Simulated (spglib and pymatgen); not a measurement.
Simulated powder pattern, Co Kα, λ = 1.79026 Å (kinematic, ideal powder, no thermal factors, no anomalous dispersion; the 14 strongest lines at most, above 1 %, up to 2θ = 90°):

| 2θ (°) | I/Imax (%) |
|---|---|
| 16.11 | 15 |
| 22.86 | 16 |
| 28.10 | 85 |
| 32.56 | 100 |
| 36.53 | 7.2 |
| 40.16 | 6.9 |
| 46.71 | 72 |
| 55.40 | 36 |
| 58.09 | 25 |
| 63.26 | 4.6 |
| 68.20 | 11 |
| 75.31 | 14 |
| 77.63 | 32 |
| 86.72 | 24 |

Task: Which structure gives this pattern?
A. Cs2YInCl6, Fm-3m (No. 225), a = b = c = 11.4449 Å, α = β = γ = 90.00°
B. Cs2YInI6, Fm-3m (No. 225), a = b = c = 12.7736 Å, α = β = γ = 90.00°
C. CsY10(C2I9)2, P-1 (No. 2), a = 11.3291 Å, b = 11.3846 Å, c = 11.5027 Å, α = 66.74°, β = 87.19°, γ = 60.67°

Result: B, Cs2YInI6, Fm-3m (No. 225), a = b = c = 12.7736 Å, α = β = γ = 90.00°

Other candidates: CsY10(C2I9)2, DFT-relaxed, Materials Project mp-669309; Cs2YInCl6, DFT-relaxed, Materials Project mp-1112628.

Coordinates from mp-1112795 of the Materials Project (computed, not measured). (spglib and pymatgen; tolerance 0.01 Å.)
